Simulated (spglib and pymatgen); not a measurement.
```cif
data_As8B4K12
_chemical_formula_sum 'K12 B4 As8'
_space_group_name_H-M_alt 'C2/c'
_space_group_IT_number 15
_space_group_name_Hall '-C 2yc'
_cell_length_a 9.81673
_cell_length_b 9.17687
_cell_length_c 9.15416
_cell_angle_alpha 90.000
_cell_angle_beta 110.836
_cell_angle_gamma 90.000
loop_
_space_group_symop_operation_xyz
  'x, y, z'
  '-x, -y, -z'
  '-x, y, -z+1/2'
  'x, -y, z+1/2'
  'x+1/2, y+1/2, z'
  '-x+1/2, -y+1/2, -z'
  '-x+1/2, y+1/2, -z+1/2'
  'x+1/2, -y+1/2, z+1/2'
loop_
_atom_site_label
_atom_site_type_symbol
_atom_site_symmetry_multiplicity
_atom_site_Wyckoff_symbol
_atom_site_fract_x
_atom_site_fract_y
_atom_site_fract_z
_atom_site_occupancy
K1 K 8 f 0.30191 0.44678 0.02017 1
K2 K 4 e 0.00000 0.35662 0.25000 1
B1 B 4 e 0.00000 0.71590 0.25000 1
As1 As 8 f 0.36419 0.22142 0.35349 1
```

Question: Do the factor-group analysis of the Γ-point phonons.

Answer: Point group 2/m, 12 atoms in the primitive cell, 36 modes. Γ = 8Ag + 10Bg + 8Au + 10Bu. Acoustic: Au + 2Bu. IR active: 7Au + 8Bu. Raman active: 8Ag + 10Bg. Silent: none. (Labels as in phonopy's character tables, standard setting.)

Coordinates from mp-9665 of the Materials Project (computed, not measured). Analysis: spglib and pymatgen, 0.01 Å.
